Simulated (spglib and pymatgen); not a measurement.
```cif
data_K2Ni2O8Sb2
_chemical_formula_sum 'K2 Ni2 Sb2 O8'
_space_group_name_H-M_alt 'Cm'
_space_group_IT_number 8
_space_group_name_Hall 'C -2y'
_cell_length_a 12.62803
_cell_length_b 3.14854
_cell_length_c 5.28111
_cell_angle_alpha 90.000
_cell_angle_beta 95.206
_cell_angle_gamma 90.000
loop_
_space_group_symop_operation_xyz
  'x, y, z'
  'x, -y, z'
  'x+1/2, y+1/2, z'
  'x+1/2, -y+1/2, z'
loop_
_atom_site_label
_atom_site_type_symbol
_atom_site_symmetry_multiplicity
_atom_site_Wyckoff_symbol
_atom_site_fract_x
_atom_site_fract_y
_atom_site_fract_z
_atom_site_occupancy
K1 K 2 a 0.25238 0.00000 0.41827 1
Ni1 Ni 2 a 0.00308 0.50000 0.50227 1
Sb1 Sb 2 a 0.49909 0.50000 0.99717 1
O1 O 2 a 0.41937 0.50000 0.30086 1
O2 O 2 a 0.41388 0.00000 0.82325 1
O3 O 2 a 0.08662 0.50000 0.17645 1
O4 O 2 a 0.08106 0.00000 0.69978 1
```

Task: With the formal charges K +1, Ni +2, Sb +5, O -2, give the electrostatic site potentials and the Ewald energy per formula unit.

Result: Ewald energy -247.85 eV per KNiSbO4 (-23914 kJ/mol). Potentials: K (2a) -12.50 V, Ni (2a) -23.48 V, Sb (2a) -46.34 V, O (2a at 0.419, 0.500, 0.301) 24.34 V, O (2a at 0.414, 0.000, 0.823) 26.86 V, O (2a at 0.087, 0.500, 0.176) 26.88 V, O (2a at 0.081, 0.000, 0.700) 24.19 V (zero of potential: the cell average). This is the point-charge term alone, without repulsion, polarisation or covalency.

Coordinates from mp-1223391 of the Materials Project (computed, not measured). Worked out with spglib and pymatgen to 0.01 Å.
